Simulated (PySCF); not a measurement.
Excitations are Tamm–Dancoff values on a coarser integration grid. The basis has no diffuse functions, so Rydberg states are missing or too high.

Cartesian coordinates (Å):
```xyz
9

O      1.4856    -1.5091    -1.7758
C      1.1236    -0.9413    -0.8306
C      0.6925    -0.3094     0.2339
C     -0.7515     0.0901     0.3978
O     -0.9419     1.4999     0.3974
H      1.4197    -0.0494     0.9915
H     -1.3598    -0.3924    -0.3746
H     -1.1207    -0.2447     1.3673
H     -0.5476     1.8563    -0.4070
```
Charge 0, spin multiplicity 1.

**Question.** Give the HOMO, S1 oscillator strength, LUMO, T1 excitation (TDA), S1–T1 gap (TDA), dipole moment, S1 excitation (TDA) and total energy at the level B3LYP-D3(BJ)/def2-TZVP (PySCF).

**Answer.** 
```
Item                          Result
----------------------  ------------
HOMO                        -6.88 eV
S1 oscillator strength         0.000
LUMO                        -1.42 eV
T1 excitation (TDA)          3.42 eV
S1–T1 gap (TDA)              0.37 eV
dipole moment                 0.31 D
S1 excitation (TDA)          3.79 eV
total energy            -267.2542 Ha
```
